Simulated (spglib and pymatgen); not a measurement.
```
CELL_PARAMETERS angstrom
      7.57557     0.00000     0.00000
      0.00000     4.62182     0.00000
      0.00000     0.00000     5.62165
ATOMIC_POSITIONS crystal
  La 0.67608 0.25000 0.39430
  La 0.32392 0.75000 0.60570
  La 0.82392 0.75000 0.89430
  La 0.17608 0.25000 0.10570
  Cu 0.53201 0.25000 0.89602
  Cu 0.46799 0.75000 0.10398
  Cu 0.96799 0.75000 0.39602
  Cu 0.03201 0.25000 0.60398
```

Q: Give it as an XYZ file.

A: 
```xyz
8
Lattice="7.5756 0.0000 0.0000 0.0000 4.6218 0.0000 0.0000 0.0000 5.6216" Properties=species:S:1:pos:R:3 pbc="T T T"
La     5.1217     1.1555     2.2166
La     2.4539     3.4664     3.4050
La     6.2417     3.4664     5.0274
La     1.3339     1.1555     0.5942
Cu     4.0303     1.1555     5.0371
Cu     3.5453     3.4664     0.5845
Cu     7.3331     3.4664     2.2263
Cu     0.2425     1.1555     3.3954
```

Structure: Materials Project mp-1078920, relaxed with DFT. Analysis: spglib and pymatgen, 0.01 Å.
